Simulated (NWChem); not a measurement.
Species: C4H6S; SMILES C(#C)CCS

```xyz
11

C      0.9208    -2.4625     0.1299
C      0.0431    -1.6609    -0.0801
C     -1.0332    -0.6986    -0.3115
C     -0.8676     0.6315     0.4504
S      0.5862     1.6454    -0.0393
H      1.7077    -3.1594     0.3082
H     -1.9909    -1.1439    -0.0031
H     -1.1257    -0.4935    -1.3867
H     -1.7767     1.2308     0.3442
H     -0.7234     0.4361     1.5167
H      0.1518     1.9469    -1.2831
```
Atoms are numbered in this order, from 1.

All runs: NWChem. Medium grid unless said otherwise, to which SCAN and Minnesota functionals are sensitive. All runs use the structure optimised with B3LYP/6-31G* (spherical d). B3LYP is NWChem's, with the RPA form of VWN correlation. Total energies of different functionals are on different scales.

```csv
level,energy (Ha),highest occupied level (eV),orbital gap (eV),dipole (D)
PBE/def2-TZVP,-553.8361,-5.64,4.95,1.75
B3LYP/def2-TZVP,-554.2463,-6.65,6.60,1.74
PBE0/def2-TZVP,-553.8867,___,___,1.79
TPSSh/def2-TZVP,-554.2513,-6.23,6.11,1.77
r2SCAN/def2-TZVP,-554.0943,-5.90,5.56,1.83
PW6B95/def2-TZVP,-554.7471,-6.97,7.22,1.73
```

**Question.** Fill in the missing entries.

**Answer.** 
- PBE0/def2-TZVP, highest occupied level (eV): -6.89
- PBE0/def2-TZVP, orbital gap (eV): 7.12
